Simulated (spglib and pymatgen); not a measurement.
```
CELL_PARAMETERS angstrom
      0.00000    11.51905     3.44423
      6.16646     0.00000     3.44423
      6.16646    11.51905     0.00000
ATOMIC_POSITIONS crystal
  Li 0.22453 0.98789 0.67935
  Li 0.98789 0.22453 0.10823
  Li 0.14177 0.57065 0.26211
  Li 0.57065 0.14177 0.02547
  Ga 0.55018 0.55058 0.18014
  Ga 0.55058 0.55018 0.71910
  Ga 0.53090 0.06986 0.69942
  Ga 0.06986 0.53090 0.69982
  Ge 0.84068 0.84068 0.65932
  Ge 0.59068 0.59068 0.40932
  S  0.15474 0.90168 0.49310
  S  0.90168 0.15474 0.45048
  S  0.79952 0.75690 0.34832
  S  0.75690 0.79952 0.09526
  S  0.53563 0.79181 0.00829
  S  0.79181 0.53563 0.66427
  S  0.58573 0.24171 0.45819
  S  0.24171 0.58573 0.71437
  S  0.18019 0.31821 0.55699
  S  0.31821 0.18019 0.94461
  S  0.30539 0.69301 0.93179
  S  0.69301 0.30539 0.06981
```

Problem. Write the same structure as an XYZ file.

Solution. 
```xyz
22
Lattice="0.0000 11.5190 3.4442 6.1665 0.0000 3.4442 6.1665 11.5190 0.0000" Properties=species:S:1:pos:R:3 pbc="T T T"
Li    10.2810    10.4118     4.1759
Li     2.0519    12.6263     4.1759
Li     5.1352     4.6523     2.4537
Li     1.0313     6.8667     2.4537
Ga     4.5060     8.4126     3.7913
Ga     7.8270    14.6255     3.7913
Ga     4.7437    14.1721     2.0692
Ga     7.5892     8.8660     2.0692
Ge     9.2497    17.2786     5.7910
Ge     6.1665    11.5190     4.0689
S      8.6008     7.4625     3.6386
S      3.7321    15.5756     3.6386
S      6.8153    13.2220     5.3607
S      5.5176     9.8161     5.3607
S      4.9338     6.2654     4.5720
S      7.3991    16.7727     4.5720
S      4.3159    12.0250     2.8499
S      8.0170    11.0131     2.8499
S      5.3969     8.4916     1.7166
S      6.9360    14.5465     1.7166
S     10.0193    14.2511     3.4387
S      2.3137     8.7870     3.4387
```

The structure is the DFT-relaxed one (GGA, GGA+U or r2SCAN) of Materials Project entry mp-554782. Worked out with spglib and pymatgen to 0.01 Å.
